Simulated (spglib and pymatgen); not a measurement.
Total pair distribution g(r) of the ideal crystal, all pairs weighted alike, broadened by a Gaussian of σ = 0.08 Å:

(r (Å), g(r)): (2.1, 0.00); (2.2, 0.14); (2.3, 1.56); (2.4, 4.90); (2.5, 4.46); (2.6, 1.96); (2.7, 0.93); (2.8, 0.69); (2.9, 0.90); (3.0, 0.69); (3.1, 0.20); (3.2, 0.19); (3.3, 0.65); (3.4, 0.97); (3.5, 0.73); (3.6, 0.21); (3.7, 0.29); (3.8, 0.91); (3.9, 0.81); (4.0, 0.55); (4.1, 0.89); (4.2, 1.28); (4.3, 1.36); (4.4, 1.68); (4.5, 2.35); (4.6, 2.19); (4.7, 1.57); (4.8, 1.55); (4.9, 1.30); (5.0, 0.39); (5.1, 0.05); (5.2, 0.07); (5.3, 0.19); (5.4, 0.36); (5.5, 0.46); (5.6, 0.55); (5.7, 0.94); (5.8, 1.19); (5.9, 1.31); (6.0, 1.52)

### Question
Which structure gives this pair distribution?
(A) Lu2Ga3Ni, Cm (No. 8), a = 10.0081 Å, b = 4.2899 Å, c = 6.8926 Å, α = γ = 90.00°, β = 132.24°
(B) Tb2NiGe6, Amm2 (No. 38), a = 4.0598 Å, b = 4.0246 Å, c = 21.4239 Å, α = β = γ = 90.00°
(C) Tm2NiGe6, Amm2 (No. 38), a = 4.0208 Å, b = 3.9967 Å, c = 21.2150 Å, α = β = γ = 90.00°
(D) GaNi4Ge3, Cm (No. 8), a = 11.6289 Å, b = 3.8194 Å, c = 4.8896 Å, α = γ = 90.00°, β = 100.53°

### Answer
D, GaNi4Ge3, Cm (No. 8), a = 11.6289 Å, b = 3.8194 Å, c = 4.8896 Å, α = γ = 90.00°, β = 100.53°

Other candidates: Tm2NiGe6, DFT-relaxed, Materials Project mp-1205942; Lu2Ga3Ni, DFT-relaxed, Materials Project mp-1222400; Tb2NiGe6, DFT-relaxed, Materials Project mp-1206011.

The structure is the DFT-relaxed one (GGA, GGA+U or r2SCAN) of Materials Project entry mp-1224925. Analysis: spglib and pymatgen, 0.01 Å.
